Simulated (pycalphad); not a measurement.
**Phase fractions of Ta-10.32Al (at.%)**

CALPHAD calculation (pycalphad, COST 507 light-alloy database (1999)), 1 atm. No gas phase is included, though pure Al would boil below 3050 K. The data set is of 1999 and partly superseded. Phase fractions are per mole of atoms. Diffusion is slow at the low end, where real alloys seldom reach equilibrium.

```csv
T (K),liquid,bcc,SIGMA
3050,0.784,0.216,-
2900,0.461,0.539,-
2750,0.315,0.685,-
2600,0.210,0.790,-
2450,0.103,0.897,-
2300,-,1.000,-
2075,-,0.955,0.045
1925,-,0.870,0.130
1775,-,0.807,0.193
1625,-,0.759,0.241
1475,-,0.721,0.279
1325,-,0.691,0.309
1175,-,0.666,0.334
1025,-,0.647,0.353
875,-,0.633,0.367
725,-,0.623,0.377
575,-,0.616,0.384
```

Database names, with the compositions (at.%) that they take in these runs: SIGMA: Ta 72 Al 27.
